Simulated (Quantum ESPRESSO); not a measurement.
# Converging shifted k-point meshes: TlBr (P4mm, 2 atoms in the cell)

```
TlBr
1.0
    4.00197     0.00000     0.00000
    0.00000     4.00197     0.00000
    0.00000     0.00000     4.00197
Tl Br
1 1
Direct
  0.00000   0.00000   0.01249
  0.50000   0.50000   0.50000
```

Method: PBEsol, SSSP 1.1.2 efficiency (PBE) pseudopotentials (plane waves; Quantum ESPRESSO).

Base settings: ecutwfc = 40 Ry; ecutrho = 320 Ry; occupations = smearing; smearing = fermi-dirac; degauss = 0.000734986 Ry; input_dft = pbesol; potentials = {Tl: Tl_pbe_v1.2.uspp.F.UPF, Br: br_pbe_v1.4.uspp.F.UPF}; K_POINTS = automatic 3 3 3 0 0 0; conv_thr = 1e-11 Ry.

Only quantities that move along the ladder and can be compared are tabulated.

The count of work is k-points × plane waves × bands × iterations; it is no time. Core times come from one kind of shared machine, to one figure; runs under 30 s give none.

The starting cell has typed, rounded lattice constants, without a prior relaxation at this level. Its lattice was rescaled by up to half a per cent. One atom was moved a little off its site on purpose.

```tsv
K_POINTS	free energy less the last step's (meV/atom)	pressure (GPa)	largest difference of a force vector from the last step's (eV/Å)	count of work / last	core time / last (rough)
automatic 2 2 2 1 1 1	-82.19	-2.91	0.016	0.0031	–
automatic 3 3 3 1 1 1	-17.02	-2.34	0.001	0.015	–
automatic 4 4 4 1 1 1	-2.69	-2.24	0.001	0.015	–
automatic 5 5 5 1 1 1	-0.57	-2.23	0.000	0.044	0.1
automatic 6 6 6 1 1 1	-0.15	-2.23	0.000	0.040	–
automatic 7 7 7 1 1 1	-0.11	-2.22	0.000	0.099	0.2
automatic 8 8 8 1 1 1	0.02	-2.22	0.000	0.099	0.2
automatic 9 9 9 1 1 1	0.06	-2.23	0.000	0.17	0.2
automatic 10 10 10 1 1 1	-0.04	-2.22	0.000	0.17	0.2
automatic 11 11 11 1 1 1	-0.02	-2.22	0.000	0.31	0.4
automatic 12 12 12 1 1 1	0.02	-2.23	0.000	0.28	0.3
automatic 13 13 13 1 1 1	0.01	-2.23	0.000	0.44	0.4
automatic 15 15 15 1 1 1	0.02	-2.22	0.000	0.65	0.5
automatic 16 16 16 1 1 1	-0.03	-2.22	0.000	0.71	0.6
automatic 18 18 18 1 1 1	0.00	-2.22	0.000	1.0	1
```

Coarsest K_POINTS that holds the free energy within 5 meV/atom of the last step, with all finer ones: automatic 4 4 4 1 1 1, at 0.015 of the last step's count of work; the step before is off by 17 meV/atom.

Coarsest K_POINTS that holds the forces within 0.005 eV/Å of the last step, with all finer ones: automatic 3 3 3 1 1 1, at 0.015 of the last step's count of work; the step before is off by 0.016 eV/Å.

Coarsest K_POINTS that holds the pressure within 0.05 GPa of the last step, with all finer ones: automatic 4 4 4 1 1 1, at 0.015 of the last step's count of work; the step before is off by 0.12 GPa.
